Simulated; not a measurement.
Someone proposes this structure and relaxes it. C3Si3, start arrangement: trigonal prism, atoms in the order Si-C-Si-C-Si-C.

```xyz
6

Si     1.0971     0.0000     0.9501
C      1.0971     0.0000    -0.9501
Si    -0.5485     0.9501     0.9501
C     -0.5485     0.9501    -0.9501
Si    -0.5485    -0.9501     0.9501
C     -0.5485    -0.9501    -0.9501
```
Charge 0, spin multiplicity 1.

**Question.** Describe the outcome of relaxing it with PBE-D3(BJ)/def2-TZVP, restricted.

**Answer.** After 11 energy evaluations the energy has fallen by 256.8 kcal/mol and the atoms rearrange to a network that is three-dimensional, 11 bonds (1 C with 3 neighbours, 2 C with 4 neighbours, 2 Si with 3 neighbours, 1 Si with 5 neighbours). Against the start: Newly counted as bonds: Si1–C4 (2.69 → 2.11 Å), Si1–C6 (2.69 → 2.11 Å), C2–C4 (1.90 → 1.41 Å), C2–C6 (1.90 → 1.41 Å), C4–C6 (1.90 → 1.63 Å). The end point (Cs): minimum.

Final geometry:
```xyz
6

Si     1.3156     0.0000     0.6818
C      0.7278     0.0000    -1.3596
Si    -0.8790     1.3088     0.9457
C     -0.1426     0.8133    -0.6068
Si    -0.8790    -1.3088     0.9457
C     -0.1426    -0.8133    -0.6068
```

Another start of this set ends 8.18 kcal/mol lower at this level (three-dimensional, 11 bonds (1 C with 4 neighbours, 2 C with 5 neighbours, 1 Si with 2 neighbours, 2 Si with 3 neighbours); Cs). The multiplicity was held at 1; other spin states were not compared, and one may lie lower. Bonds are judged by distance (1.2 times the sum of covalent radii, 1.32 for bridging hydrogen, 1.5 where pieces are held stiffly; atoms across a flat four-ring of two O, N, S or halogen bridges, and doubly bridged s-block atoms, are not joined).
